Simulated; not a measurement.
A zone-centre phonon calculation of ZrC (Fm-3m, 2 atoms in the cell) with the program.

Method of the run: PBE (plane waves, PAW).

```
ZrC
1.0
    0.00000     2.35705     2.35705
    2.35705     0.00000     2.35705
    2.35705     2.35705     0.00000
Zr C
1 1
Direct
  0.00000   0.00000   0.00000
  0.50000   0.50000   0.50000
```

Reference input (self-consistent single point, DFT, PBE, plane waves, default PAW files): basis.ecutwfc = 420 eV; kpoints.mp_grid.grid = 12 12 12; hamiltonian.xc = pbe; hamiltonian.pseudopotentials = {kind: paw} (the program's default PAW files); scf.occupations.method = fermi_dirac; scf.occupations.width = 0.1 eV. This run's input differs from it in these lines:

```diff
@@ -21,6 +21,5 @@
     width: 0.1
-output:
-  forces: true
-  eigenvalues: true
-  stress: true
+phonons:
+  method: dfpt
+  qmesh: [6, 6, 6]
```

Log, with long lists cut:

```
SCF iter   1: F=—  HF=-4436.500569 eV  |F-HF|=—  |Δ(HF+E_count)|=         —  Δρ=1.45e-3  dr2=5.65e-4  ethr=1.77e-3  ⟨swp⟩=5.0  Hψ=4327  notcnv=0
all-band conjugate gradients solve this SCF's bands
preconditioner: auto → none
SCF iter   2: F=—  HF=-4436.500179 eV  |F-HF|=—  |Δ(HF+E_count)|=   3.90e-4  Δρ=8.41e-4  dr2=2.09e-4  ethr=3.53e-6  ⟨swp⟩=2.4  Hψ=1905  notcnv=0
   [... lines left out ...]
SCF iter   5: F=—  HF=-4436.500159 eV  |F-HF|=—  |Δ(HF+E_count)|=   1.64e-6  Δρ=9.41e-6  dr2=9.87e-9  ethr=1.00e-8  ⟨swp⟩=2.0  Hψ=1427  notcnv=0
SCF iter   6: F=—  HF=-4436.500159 eV  |F-HF|=—  |Δ(HF+E_count)|=   9.35e-9  Δρ=4.26e-6  dr2=2.88e-9  ethr=6.17e-11  ⟨swp⟩=2.1  Hψ=1160  notcnv=0
SCF iter   7: F=—  HF=-4436.500159 eV  |F-HF|=—  |Δ(HF+E_count)|=   1.18e-9  Δρ=8.49e-7  dr2=9.25e-11  ethr=1.80e-11  ⟨swp⟩=2.1  Hψ=1394  notcnv=0
SCF iter   8: F=-4436.500159 eV  HF=-4436.500159 eV  |F-HF|=2.73e-12  |Δ(HF+E_count)|=  3.73e-11  Δρ=1.37e-7  dr2=2.69e-12  ethr=1.00e-12  ⟨swp⟩=5.6  Hψ=3419  notcnv=0
SCF 1 converged in 8 iterations: F = -4436.500159 eV  dr2 = 2.69e-12
DFPT response loops at q = (0, 0, 0) (fractional): preconditioner auto → Kerker (q_TF=auto, 2.513 Å⁻¹) (partly filled bands, converged f_vac=0.000) …
DFPT response loops at q = (0, 0, 0.16666666666666666) (fractional): mixed as the last ones told, above
DFPT response loops at q = (0, 0, 0.3333333333333333) (fractional): mixed as the last ones told, above
DFPT response loops at q = (0, 0, -0.5) (fractional): mixed as the last ones told, above
DFPT response loops at q = (0, 0.16666666666666666, 0.16666666666666666) (fractional): mixed as the last ones told, above
   [... lines left out ...]
Free energy (F): -4436.500159 eV
Fermi energy:    14.732713 eV
   [... lines left out ...]
  largest difference from the sums on the solved wave vectors: F 3.45e-3 eV, S 4.63e-6 and C_V 1.18e-6 eV/K
  zero-point energy: 0.135505 eV/cell   skipped modes (ω ≤ 0): 3   left out of the sums: 3.62e-5 of the cell's modes …
```

The run converged in 8 iterations. 

Summary of the result:
```
Item                                                                      Result
--------------------------------------------------------  ----------------------
Free energy E − TS (on the zero of these files)                    -4436.5002 eV
Fermi level (on the code's own zero)                                    14.73 eV
Zone-centre frequencies (cm⁻¹; negative means imaginary)  0, 0, 0, 411, 411, 411
```

The starting cell has typed, rounded lattice constants, without a prior relaxation at this level. Its lattice was rescaled by up to half a per cent.

Cost on one core of a shared machine: roughly 10 min.

Keys are those of the program.
